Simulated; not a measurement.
# RuIBr (1T monolayer (Janus)): G0W0 under other settings

A base run on RuIBr (1T monolayer (Janus)), then changed inputs.

Calculated with an electronic-structure code; G0W0 on PBE, plane waves, PAW.

**1. Starting point**

The cell holds 3 atoms: 1 Ru, 1 Br and 1 I. Cell: a = 3.905 Å, b = 3.905 Å, c = 28.700 Å, α = 90.0°, β = 90.0°, γ = 120.0°. Vacuum lies along c.

The structure was relaxed with PBE. The runs that relaxed it are not among those shown. Spin-orbit coupling is left out unless a step names it. The default PAW set here is soft_2. Its files were made with PBE. The Coulomb interaction is cut off across the vacuum.

**2. The base run: 6×6×1 mesh, 234 empty bands, screening to 42 eV**

G0W0 replaces the xc potential by the self-energy, built once from these orbitals. Only a window of levels is corrected, while the sums run over the empty bands that the input names.

input.yaml reads:

```yaml
crystal:
  lattice:
    - [3.9048318682, 0.0, 0.0]
    - [-1.9524159341, 3.3816835953, 0.0]
    - [0.0, 0.0, 28.7]
  atoms:
    - { symbol: Ru, position: [0.0, 0.0, 0.4991747344] }
    - { symbol: Br, position: [0.3333333333, 0.6666666667, 0.547480583] }
    - { symbol: I, position: [0.6666666667, 0.3333333333, 0.452519417] }
  periodic: [true, true, false]
kpoints:
  mp_grid: { grid: [6, 6, 1] }
hamiltonian:
  xc: pbe
scf:
  occupations: { method: fixed }
gw:
  n_empty_bands: 234
  ecut_chi: 42.0
  qp_bands: [v2, c2]
  qp_kpoints: band_edges
  screening: { model: contour_deformation }
```

Launch:

```bash
> dft run input.yaml --threads 8 --pin off --max-ram 13824MiB --backend cpu --events-out ev --progress --plain --runs-dir out
```

Numbers of over 12 decimals in the logs are rounded to 6 here.

Log:

```text
Engine: dft, aarch64-unknown-linux-gnu
Pseudopotentials: kind: paw
Pseudopotential: Ru, paw, valence charge 16, recommended cutoff 420 eV (normal), Ru.paw
Pseudopotential: Br, paw, valence charge 7, recommended cutoff 420 eV (normal), Br.paw
Pseudopotential: I, paw, valence charge 17, recommended cutoff 420 eV (normal), I.paw
Functional definition: PBE
  parameter kappa = 0.804
  parameter beta = 0.066725
  exchange = pbe_x(kappa = kappa, mu = beta*pi^2/3)
  correlation = pbe_c(beta = beta)
Crystal: 3 atoms, lattice volume = 378.981 Å³
Basis set: ecut = 420 eV, 7487 PW (Γ)
Bands: 24, of which v1, the nominal top of the filled ones, is band 20 counted from 1 (19 counted from 0)
Symmetry: 6 space group operations
Space group: P3m1 (ITA 156), of the structure as read, at distance tolerance 7.2e-5 Å
k-points: 7 of 36 (time reversal used)
Non-local potential: Ru, projectors of the file, l = 0: 3, l = 1: 2, l = 2: 2, l = 3: 1
Non-local potential: Br, projectors of the file, l = 0: 2, l = 1: 2, l = 2: 2
Non-local potential: I, projectors of the file, l = 0: 2, l = 1: 2, l = 2: 2, l = 3: 2
PAW form: soft (Blöchl's): semilocal exchange-correlation on the pseudo side does not see the compensation charge
PAW one-centre angular grid: Ru, 590 points (default); XC on 64 Gauss nodes
PAW one-centre angular grid: Br, 110 points (default); XC on 64 Gauss nodes
PAW one-centre angular grid: I, 590 points (default); XC on 64 Gauss nodes
Initial density: superposition of atomic densities (neutral atoms: chi_scale 0, normalization atom), corrected by the library's trained network
Initial wavefunctions: pseudopotential atomic-orbital guess
Functional: x = pbe(κ = 0.804, μ = 0.219515), c = pbe(β = 0.066725)
SCF iter   1: F=—  HF=-16174.849021 eV  |F-HF|=—  |Δ(HF+E_count)|=         —  Δρ=1.75e-3  dr2=1.08e-2  ethr=1.77e-3  ⟨swp⟩=7.7  Hψ=980  notcnv=0  defer=14
preconditioner: auto → Resta (q_TF=auto, 1.876 Å⁻¹)  ε∞=2.2  [insulator: Δε(μ)=1.242 eV  Ē_g=8.313 eV  n_scr=34 (ndim 8)  ℏωp=8.9 eV  f_vac=0.772  ε∞_Penn≈2.2  vacuum switching on, ρ_ref=5.0e-3 e/Å³]
SCF iter   2: F=—  HF=-16174.849664 eV  |F-HF|=—  |Δ(HF+E_count)|=   6.43e-4  Δρ=9.05e-4  dr2=5.26e-3  ethr=2.70e-5  ⟨swp⟩=5.0  Hψ=518  notcnv=0  defer=14
SCF iter   3: F=—  HF=-16174.849315 eV  |F-HF|=—  |Δ(HF+E_count)|=   3.49e-4  Δρ=4.49e-4  dr2=6.88e-4  ethr=1.32e-5  ⟨swp⟩=3.3  Hψ=267  notcnv=0  defer=14
SCF iter   4: F=—  HF=-16174.849700 eV  |F-HF|=—  |Δ(HF+E_count)|=   3.85e-4  Δρ=1.65e-4  dr2=1.27e-4  ethr=1.72e-6  ⟨swp⟩=3.1  Hψ=284  notcnv=0  defer=14
SCF iter   5: F=—  HF=-16174.849821 eV  |F-HF|=—  |Δ(HF+E_count)|=   1.21e-4  Δρ=6.94e-5  dr2=3.95e-5  ethr=3.18e-7  ⟨swp⟩=3.1  Hψ=305  notcnv=0  defer=14
[...]
k-point 1: bands = [... 16 lower, -6.8796, -5.6716, -5.3487, -4.7818, -3.4730, -2.9133, -0.7532, 0.0473]
  k-point 2: bands = [... 16 lower, -7.3020, -5.7084, -5.1769, -4.8980, -3.3955, -2.9727, -0.3141, 0.5731]
  k-point 6: bands = [... 16 lower, -8.2747, -5.5536, -5.0036, -4.9597, -3.5269, -3.2158, 0.9055, 1.4496]
--- G₀W₀: contour deformation, 7 samples at zero and on the imaginary axis and 1 off it, 36 q-points, 234 empty bands' worth ---
  eigenvalues of the whole cell's RPA ε∞ on this k-mesh (on a slab, of 1 + 4πα/V) = 1.1602, 3.1597, 3.1597; static W/v taken at q = 0 is 0.523914
  gw.qp_kpoints: band_edges: 7 of 7 stored k-points solved, in 1 pass; an edge of the gap read off the rows below is read off those points alone
  `?` marks the rows in doubt; gw_qp.tsv's column doubts and the gw_qp event give each row's grounds
    ik  band        ε_KS         Σx   Σc(E_QP)       V_xc       Z   E_QP_lin       E_QP  E_QP is
     0    19     -5.8625   -25.5606     3.9416   -21.8370  0.5963    -5.6505    -5.6444  root ?
     0    20     -4.9675   -24.9822     3.8198   -21.2647  0.6502    -4.8660    -4.8652  root
     0    21     -2.6725   -16.8118    -3.7362   -21.5125  0.6487    -1.5684    -1.7080  root ?
     0    22     -2.6725   -16.8118    -3.7362   -21.5125  0.6487    -1.5684    -1.7080  root ?
     1    19     -5.3487   -25.3490     3.7624   -21.7317  0.6476    -5.2051    -5.2036  root
     1    20     -4.7818   -25.4344     3.7254   -21.8321  0.6631    -4.6597    -4.6588  root
     1    21     -3.4730   -15.7065    -3.4453   -20.1566  0.6943    -2.3625    -2.4682  root ?
     1    22     -2.9133   -16.3801    -3.8351   -21.2183  0.6648    -1.7739    -1.9102  root ?
     2    19     -5.1769   -26.5978     4.0905   -22.7060  0.6449    -4.9808    -4.9781  root
     2    20     -4.8980   -26.5405     4.0032   -22.7238  0.6539    -4.7138    -4.7116  root
     2    21     -3.3955   -16.3541    -3.7589   -21.1465  0.6836    -2.2326    -2.3620  root ?
     2    22     -2.9727   -16.4926    -3.9548   -21.4665  0.6635    -1.8122    -1.9536  root ?
     3    19     -5.2871   -27.2279     4.2337   -23.2489  0.6318    -5.0371    -5.0324  root
     3    20     -5.1386   -26.8741     4.3046   -22.7795  0.6374    -4.9318    -4.9286  root
     3    21     -2.9471   -17.1934    -4.2301   -22.4551  0.6541    -1.7590    -1.9154  root ?
[...]
4    19     -5.1036   -24.7629     3.5721   -21.2904  0.6626    -5.0047    -5.0040  root
     4    20     -4.8801   -26.4194     3.9179   -22.6869  0.6553    -4.6968    -4.6946  root
[...]
5    19     -5.2325   -26.9135     4.1385   -23.0162  0.6358    -4.9955    -4.9913  root
     5    20     -5.0020   -25.8897     3.8989   -22.1401  0.6565    -4.8541    -4.8527  root
     5    21     -3.4150   -16.2082    -3.6083   -20.8364  0.6836    -2.2730    -2.3951  root ?
     5    22     -3.0451   -16.9302    -4.2586   -22.2400  0.6614    -1.8377    -1.9937  root ?
     6    19     -5.0036   -26.2525     3.8409   -22.5979  0.6559    -4.8194    -4.8172  root
     6    20     -4.9597   -26.3792     4.0650   -22.4719  0.6558    -4.8036    -4.8020  root
     6    21     -3.5269   -16.2128    -3.7974   -21.0555  0.6830    -2.3552    -2.4816  root ?
     6    22     -3.2158   -16.4677    -4.2428   -21.7623  0.6724    -2.0038    -2.1640  root ?
[key lines of the parts left out:]
SCF converged after 8 iterations
Free energy (F): -16174.849856 eV
Fermi energy:    -4.781830 eV
```

Elapsed: 48 s, on 8 threads of Arm Neoverse V1, shared host; peak memory 3.8 GiB.

This step gave:

| Property | Result |
| --- | --- |
| bands summed | 254 |
| plane waves in the screening matrix | 223 |
| q-points in the mesh | 36 |
| G0W0 gap on the mesh | 2.177 eV |
| k of the valence top | 0, 0.1667, 0 |
| k of the conduction bottom | 0.3333, 0.3333, 0 |
| starting gap on the mesh | 1.255 eV |
| Z at the valence top | 0.6631 |
| Z at the conduction bottom | 0.6830 |
| least direct G0W0 gap on the computed points | 2.191 eV |

The gap on the mesh goes from 1.25 eV to 2.18 eV, a correction of +0.92 eV. The program marks an edge row as in doubt. Between the two edge states, bare exchange in place of the xc potential would open the gap by 8.44 eV, and correlation takes back 7.52 eV.

**3. Variant: frequency model**

input.yaml, as its differences from that of step 2:

```diff
@@ -21,2 +21,2 @@
   qp_kpoints: band_edges
-  screening: { model: contour_deformation }
+  screening: { model: godby_needs }
```

Log:

```text
[...]
Crystal: 3 atoms, lattice volume = 378.981 Å³
Basis set: ecut = 420 eV, 7487 PW (Γ)
Bands: 24, of which v1, the nominal top of the filled ones, is band 20 counted from 1 (19 counted from 0)
[... 1 set-up line left out ...]
[...]
k-points: 7 of 36 (time reversal used)
[...]
SCF iter   1: F=—  HF=-16174.849021 eV  |F-HF|=—  |Δ(HF+E_count)|=         —  Δρ=1.75e-3  dr2=1.08e-2  ethr=1.77e-3  ⟨swp⟩=7.7  Hψ=980  notcnv=0  defer=14
[...]
SCF iter   8: F=-16174.849856 eV  HF=-16174.849856 eV  |F-HF|=2.16e-8  |Δ(HF+E_count)|=   7.50e-7  Δρ=1.60e-6  dr2=8.26e-9  ethr=2.50e-10  ⟨swp⟩=18.4  Hψ=1011  notcnv=0
SCF 1 converged in 8 iterations: F = -16174.849856 eV  dr2 = 8.26e-9
[...]
NSCF: frozen V_eff on 7 k-points
G₀W₀ screening: q 1/7
[... further progress lines ...]
SCF converged after 8 iterations
Free energy (F): -16174.849856 eV
[...]
Internal energy: -16174.849856 eV  (E = F + TS)
E sigma→0 (E₀):  -16174.849856 eV
Fermi energy:    -4.781830 eV
[...]
--- Band table (eV; the first three rows and the last of 7) ---
  k-point 0: bands = [... 16 lower, -6.7585, -5.8625, -5.8625, -4.9675, -2.6725, -2.6725, -1.3231, -0.4468]
  k-point 1: bands = [... 16 lower, -6.8796, -5.6716, -5.3487, -4.7818, -3.4730, -2.9133, -0.7532, 0.0473]
  k-point 2: bands = [... 16 lower, -7.3020, -5.7084, -5.1769, -4.8980, -3.3955, -2.9727, -0.3141, 0.5731]
  k-point 6: bands = [... 16 lower, -8.2747, -5.5536, -5.0036, -4.9597, -3.5269, -3.2158, 0.9055, 1.4496]
--- G₀W₀: ω_p = 32.8739 eV, 36 q-points, 234 empty bands' worth ---
[...]
GN-PPA: 881952/1955203 pairs with Re ω̃² < 0 across q-mesh
[...]
0    19     -5.8625   -25.5606     3.8858   -21.8370  0.7588    -5.7005    -5.7003  root
     0    20     -4.9675   -24.9822     3.8242   -21.2647  0.7679    -4.8609    -4.8608  root
     0    21     -2.6725   -16.8118    -3.3050   -21.5125  0.7819    -1.2605    -1.2769  root
     0    22     -2.6725   -16.8118    -3.3050   -21.5125  0.7819    -1.2605    -1.2769  root
     1    19     -5.3487   -25.3490     3.7625   -21.7317  0.7677    -5.2037    -5.2034  root
     1    20     -4.7818   -25.4344     3.7559   -21.8321  0.7704    -4.6285    -4.6283  root
     1    21     -3.4730   -15.7065    -3.2035   -20.1566  0.7872    -2.2142    -2.2263  root
     1    22     -2.9133   -16.3801    -3.4623   -21.2183  0.7824    -1.5214    -1.5374  root
[...]
6    19     -5.0036   -26.2525     3.8717   -22.5979  0.7666    -4.7869    -4.7865  root
     6    20     -4.9597   -26.3792     4.0957   -22.4719  0.7665    -4.7716    -4.7713  root
     6    21     -3.5269   -16.2128    -3.5124   -21.0555  0.7811    -2.1816    -2.1965  root
     6    22     -3.2158   -16.4677    -3.8846   -21.7623  0.7794    -1.7881    -1.8058  root
```

The job ended after 48 s (8 threads; peak memory 3.7 GiB).

The G0W0 gap on the mesh is 2.402 eV.

Against the base:

| setting | base | variant |
| --- | --- | --- |
| frequency model | contour deformation | plasmon pole |

| quantity | variant | base |
| --- | --- | --- |
| starting gap on the mesh | 1.255 | 1.255 |
| G0W0 gap on the mesh | 2.402 | 2.177 |
| least direct G0W0 gap on the computed points | 2.402 | 2.191 |
| Z at the valence top | 0.770 | 0.663 |
| Z at the conduction bottom | 0.787 | 0.683 |

**4. Summary of results**

- base: 2.18 eV, 48 s
- frequency model: 2.40 eV, 48 s

In words: Frequency model: the gap moves by +0.22 eV. All runs here use a coarse mesh and modest cutoffs; they test settings and are not final values. The mesh in the plane is coarse for a sheet; gap and any exciton binding can still move on denser ones. The runs have no spin polarisation. For a closed low-spin shell that is the natural state; where a d or f shell is open it is a constraint, and the gap is then not the crystal's own. With d states at the gap, one-shot GW leans hard on its start. The many-body steps are scalar-relativistic: spin-orbit coupling is not in them. The program marks a band-edge row as in doubt, so the gap is less sure than its digits.

[Paths, hosts, dates, memory and timing lines, banners, echoed tables and standing remarks are left out of the program output.]

[Logs are printed without paths, hosts, clocks, repeated set-up lines and the standing remarks that a program may print on its own settings, such as how far it seeks lower states.]

[Runs of the session that timed out or met a known fault of the program may be left out.]

[Cells called generated may have been cut or substituted from an entry of the Crystallography Open Database or the Materials Project.]

[Hosts, paths, dates, database ids (printed as entryN), source tags and the programs' standing remarks are cut or masked in the printed files.]
